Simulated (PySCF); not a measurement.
Chain-length series, n-germane fluoro/fluoro (end groups after the name). Gas-phase values, no solvent. One relaxed conformer stands for each flexible species; it need not be the lowest. Strings in code marks are SMILES.

Level of theory: PBE0-D3(BJ)/def2-TZVP // PBE-D3(BJ)/def2-SVP (PySCF 2.14.0). All candidates: neutral, multiplicity 1. 

```
Property           Value
-------------  ---------
HOMO           -10.07 eV
HOMO–LUMO gap    9.96 eV
LUMO            -0.11 eV
```

Problem. Identify which member has these values.
A) `[F][GeH2][GeH2][GeH2][GeH2][GeH2][GeH2][F]`
B) `[F][GeH2][GeH2][F]` (F–Ge–Ge–F torsion 177°)
C) `[F][GeH2][F]`
D) `[F][GeH2][GeH2][GeH2][GeH2][F]`

Solution. C, `[F][GeH2][F]`. The others give `[F][GeH2][GeH2][F]` (F–Ge–Ge–F torsion 177°): -8.57 eV, 7.19 eV, -1.38 eV; `[F][GeH2][GeH2][GeH2][GeH2][F]`: -7.96 eV, 6.57 eV, -1.40 eV; `[F][GeH2][GeH2][GeH2][GeH2][GeH2][GeH2][F]`: -7.54 eV, 5.92 eV, -1.62 eV
